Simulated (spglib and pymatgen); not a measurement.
## Cr2HgO7 structure problem

```cif
data_Cr6Hg3O21
_chemical_formula_sum 'Cr6 Hg3 O21'
_space_group_name_H-M_alt 'P32'
_space_group_IT_number 145
_space_group_name_Hall 'P 32'
_cell_length_a 7.16757
_cell_length_b 7.16757
_cell_length_c 9.55680
_cell_angle_alpha 90.000
_cell_angle_beta 90.000
_cell_angle_gamma 120.000
loop_
_atom_site_label
_atom_site_type_symbol
_atom_site_symmetry_multiplicity
_atom_site_Wyckoff_symbol
_atom_site_fract_x
_atom_site_fract_y
_atom_site_fract_z
_atom_site_occupancy
Cr1 Cr 3 a 0.08920 0.40530 0.99130 1
Cr2 Cr 3 a 0.43150 0.07750 0.99887 1
Hg1 Hg 3 a 0.25400 0.02900 0.66400 1
O1 O 3 a 0.39370 0.46260 0.30533 1
O2 O 3 a 0.24680 0.03130 0.44897 1
O3 O 3 a 0.70410 0.38060 0.32447 1
O4 O 3 a 0.31160 0.02810 0.16437 1
O5 O 3 a 0.06230 0.61050 0.01790 1
O6 O 3 a 0.24040 0.03020 0.87870 1
O7 O 3 a 0.14440 0.65970 0.32100 1
```

### Question
With the formal charges Cr +6, Hg +2, O -2, give the electrostatic site potentials and the Ewald energy per formula unit.

### Answer
Ewald energy -602.63 eV per Cr2HgO7 (-58145 kJ/mol). Potentials: Cr (3a at 0.089, 0.405, 0.991) -62.38 V, Cr (3a at 0.432, 0.078, 0.999) -62.20 V, Hg (3a) -24.98 V, O (3a at 0.394, 0.463, 0.305) 28.42 V, O (3a at 0.247, 0.031, 0.449) 26.95 V, O (3a at 0.704, 0.381, 0.324) 28.48 V, O (3a at 0.312, 0.028, 0.164) 36.73 V, O (3a at 0.062, 0.610, 0.018) 28.64 V, O (3a at 0.240, 0.030, 0.879) 26.93 V, O (3a at 0.144, 0.660, 0.321) 27.78 V (zero of potential: the cell average). This is the point-charge term alone, without repulsion, polarisation or covalency.

The structure is the DFT-relaxed one (GGA, GGA+U or r2SCAN) of Materials Project entry mp-559125. By spglib and pymatgen, symprec 0.01 Å.
